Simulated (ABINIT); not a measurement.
A self-consistent single point of NaI (I4mm, 2 atoms in the cell) with ABINIT.

Computed with LDA (PW92), PAW (JTH v2.0 LDA PAW) (plane waves; ABINIT).

The change in words: 1 x 1 x 1 supercell, one I atom moved by 0.02 angstrom along z. Reference geometry:
```
NaI
1.0
    0.00000     3.24471     3.24471
    3.24471     0.00000     3.24471
    3.24471     3.24471     0.00000
Na I
1 1
Direct
  0.00000   0.00000   0.00000
  0.50000   0.50000   0.50000
```

Reference input (self-consistent single point, DFT, LDA (PW92), plane waves, PAW (JTH v2.0 LDA PAW)): pseudos = [Na.LDA_PW-JTH.xml, I.LDA_PW-JTH.xml]; ecut = 30 Ha; pawecutdg = 60 Ha; pawxcdev = 0; occopt = 3; tsmear = 0.01 eV; ngkpt = 3 3 3; nshiftk = 1; shiftk = 0 0 0; potentials = JTH v2.0 LDA PAW; nband = 13; kptopt = 1. This run's input differs from it in these lines:

```diff
@@ -14,3 +14,3 @@
          0.0000000000    0.0000000000    0.0000000000
-         0.5000000000    0.5000000000    0.5000000000
+         0.5030820000    0.5030820000    0.4969180000
 ecut 30
```

Log, with long lists cut:

```
--- !BeginCycle
solver: {iscf: 17, nstep: 100, nline: 4, wfoptalg: 10, }
tolerances: {tolvrs: 1.00E-12, }
...

     iter   Etot(hartree)      deltaE(h)  residm     nres2
 ETOT  1  -59.462049828835    -5.946E+01 5.318E+00 2.998E+00
 ETOT  2  -59.920294589134    -4.582E-01 1.165E-01 2.135E+00
 ETOT  3  -59.914718673978     5.576E-03 1.256E-02 6.099E-01
 ETOT  4  -59.912929377440     1.789E-03 3.898E-03 1.459E-01
 ETOT  5  -59.912530202690     3.992E-04 3.097E-03 1.384E-02
   [... 6 lines left out ...]
 ETOT 12  -59.912501965699    -7.496E-12 3.324E-04 5.008E-09
 ETOT 13  -59.912501965691     7.972E-12 2.345E-04 1.626E-09
 ETOT 14  -59.912501965689     1.393E-12 1.947E-04 1.717E-11
 ETOT 15  -59.912501965690    -5.045E-13 1.332E-05 6.627E-13
 At SCF step   15       nres2   =  6.63E-13 < tolvrs=  1.00E-12 =>converged.

 Cartesian components of stress tensor (hartree/bohr^3)
  sigma(1 1)=  5.23611750E-05  sigma(3 2)=  0.00000000E+00
  sigma(2 2)=  5.23611750E-05  sigma(3 1)=  0.00000000E+00
  sigma(3 3)=  5.21369496E-05  sigma(2 1)=  0.00000000E+00

 ----iterations are completed or convergence reached----

 reduced coordinates (array xred) for    2 atoms
       0.000000000000      0.000000000000      0.000000000000
       0.503082000000      0.503082000000      0.496918000000
 cartesian forces (eV/Angstrom) at end:
    1     -0.00000000000000    -0.00000000000000     0.01261151692356
    2      0.00000000000000     0.00000000000000    -0.01261151692356
 frms,max,avg= 7.2812627E-03 1.2611517E-02   0.000E+00  0.000E+00  3.935E-04 e/A
   [... lines left out ...]
 Fermi (or HOMO) energy (hartree) =  -0.05708   Average Vxc (hartree)=  -0.29413
 Fermi (or HOMO) energy (eV) =  -1.55335   Average Vxc (eV)=  -8.00371
   [... lines left out ...]
'-kT*entropy'       :  2.50878584706552E-16
total_energy        : -5.99125023048860E+01
total_energy_eV     : -1.63030209823139E+03
...

-Cartesian components of stress tensor (GPa)         [Pressure= -1.5383E+00 GPa]
- sigma(1 1)=  1.54051870E+00  sigma(3 2)=  0.00000000E+00
- sigma(2 2)=  1.54051870E+00  sigma(3 1)=  0.00000000E+00
- sigma(3 3)=  1.53392176E+00  sigma(2 1)=  0.00000000E+00

 Calculation completed.
```

The run converged in 15 iterations. Against the reference run the free energy stays essentially unchanged (within 1 meV/atom), the pressure stays at -1.54 GPa, the largest force goes from 0.000 to 0.013 eV/Å and the gap on the mesh stays at 3.285 eV.

The starting cell has typed, rounded lattice constants, without a prior relaxation at this level. Its lattice was rescaled by up to half a per cent. For this run, on top of that: 1 x 1 x 1 supercell, one I atom moved by 0.02 angstrom along z. Spin-orbit coupling is off.
